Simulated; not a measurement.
Unnamed-code run on Zr (P-3m1, 2 atoms in the cell): self-consistent single point.

Computed with PBE (plane waves, PAW; the unnamed code).

```
Zr
1.0
    1.62308    -2.81125     0.00000
    1.62308     2.81125     0.00000
    0.00000     0.00000     5.17575
Zr
2
Direct
  0.33333   0.66667   0.25966
  0.66667   0.33333   0.75000
```

Reference input (self-consistent single point, DFT, PBE, plane waves, default PAW files): basis.ecutwfc = 420 eV; kpoints.mp_grid.grid = 12 12 7; hamiltonian.xc = pbe; hamiltonian.pseudopotentials = {kind: paw} (the program's default PAW files); scf.occupations.method = gaussian; scf.occupations.width = 0.1 eV. This run's input differs from it in these lines:

Input for the unnamed code:
```diff
@@ -13,3 +13,3 @@
   mp_grid:
-    grid: [12, 12, 7]
+    grid: [20, 20, 12]
 hamiltonian:
@@ -20,3 +20,3 @@
   occupations:
-    method: gaussian
+    method: fermi_dirac
     width: 0.1
```

Output, abridged:

```
SCF iter   1: F=—  HF=-8367.700098 eV  |F-HF|=—  |Δ(HF+E_count)|=         —  Δρ=2.95e-3  dr2=2.04e-3  ethr=1.77e-3  ⟨swp⟩=4.8  Hψ=32065  notcnv=0
all-band conjugate gradients solve this SCF's bands
preconditioner: auto → Kerker (q_TF=auto, 2.437 Å⁻¹)
SCF iter   2: F=—  HF=-8367.699197 eV  |F-HF|=—  |Δ(HF+E_count)|=   9.01e-4  Δρ=1.77e-3  dr2=7.80e-4  ethr=8.49e-6  ⟨swp⟩=2.8  Hψ=16457  notcnv=0
SCF iter   3: F=—  HF=-8367.699474 eV  |F-HF|=—  |Δ(HF+E_count)|=   2.78e-4  Δρ=2.93e-4  dr2=2.97e-5  ethr=3.25e-6  ⟨swp⟩=3.0  Hψ=13644  notcnv=0
SCF iter   4: F=—  HF=-8367.699466 eV  |F-HF|=—  |Δ(HF+E_count)|=   8.35e-6  Δρ=1.06e-4  dr2=4.50e-6  ethr=1.24e-7  ⟨swp⟩=2.6  Hψ=12425  notcnv=0
iter 5 did not close the SCF: its close was put off for the readings that it lacked (scf_convergence_deferred on its scf_iter line)
SCF iter   5: F=-8367.699466 eV  HF=-8367.699466 eV  |F-HF|=1.19e-9  |Δ(HF+E_count)|=   5.00e-7  Δρ=1.40e-5  dr2=6.60e-8  ethr=1.87e-8  ⟨swp⟩=3.0  Hψ=13956  notcnv=0
SCF iter   6: F=-8367.699466 eV  HF=-8367.699466 eV  |F-HF|=1.66e-9  |Δ(HF+E_count)|=   1.10e-8  Δρ=3.18e-6  dr2=3.85e-9  ethr=2.75e-10  ⟨swp⟩=2.0  Hψ=24041  notcnv=0
SCF 1 converged in 6 iterations: F = -8367.699466 eV  dr2 = 3.85e-9
Free energy (F): -8367.699466 eV
Internal energy: -8367.629787 eV  (E = F + TS)
E sigma→0 (E₀):  -8367.664626 eV
Entropy (-TS):   -0.069679 eV (-34.839 meV/atom)
Fermi energy:    13.751526 eV
--- Forces (eV/Å), atoms counted from 1 ---
  atom   1  Zr     0.00000000    -0.00000000    -0.19633819
  atom   2  Zr     0.00000000     0.00000000     0.19633819
--- Stress (GPa, compression-positive) ---
       -0.902597      -0.000000      -0.000000
        0.000000      -0.902597      -0.000000
       -0.000000      -0.000000      -0.389524
  P = ⅓ Tr σ = -0.7316 GPa (-7.316 kbar)
  The stress holds the Pulay correction. Without it, at fixed plane waves, as pw.x and ABINIT print it: P = -0.7494 GPa
```

The run converged in 6 iterations. Against the reference run the free energy falls by 15.7 meV/atom, the pressure hardly changes (-0.75 to -0.73 GPa) and the largest force goes from 0.174 to 0.196 eV/Å.

The starting cell has typed, rounded lattice constants, without a prior relaxation at this level. Its lattice was rescaled by up to half a per cent. One atom was moved a little off its site on purpose. The unnamed code's pressure includes its estimate of the finite-basis (Pulay) stress.
